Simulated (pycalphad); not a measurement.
CALPHAD calculation (pycalphad, COST 507 light-alloy database (1999)), 1 atm. These are 1990s assessments: newer ones move some temperatures and phases. Phase fractions are per mole of atoms.

### Question
Give the equilibrium state of Mo-39.6Ti (at.%) at 2500 K.

### Answer
bcc, fraction 0.567, with 33.9 Ti at.%; liquid, fraction 0.433, with 47.1 Ti at.%.
